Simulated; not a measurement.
CHAlFO, SMILES `O=[CH][Al-][F]` (excited triplet; O–C–Al–F torsion 180°) (charge -1, multiplicity 3). This triplet is an excited state, 0.91 eV above the relaxed singlet at the level frozen-core CCSD(T)/aug-cc-pVTZ // PBE0-D3(BJ)/def2-TZVPD.

Cartesian coordinates (Å):
SMILES: [F][Al-][CH]=O
```xyz
5

O     -1.8126     0.6696     0.4412
C     -0.7508     0.1318     0.0949
Al     1.1593     0.5893     0.3303
F      2.2146    -0.5560    -0.3806
H     -0.8106    -0.8348    -0.4857
```
Charge -1, spin multiplicity 3.

Task: Give the natural occupations of the active orbitals, the CASSCF energy and the corrected energy for the program with frozen-core fic-MRCISD+Q@CASSCF(6e,6o)/aug-cc-pVTZ // PBE0-D3(BJ)/def2-TZVPD.

Result: 
```yaml
natural_occupations: 1.98, 1.94, 1.00, 1.00, 0.06, 0.02
CASSCF energy: -454.8616 Ha
corrected_energy: -455.5222 Ha
weight_of_the_reference: 0.886
```
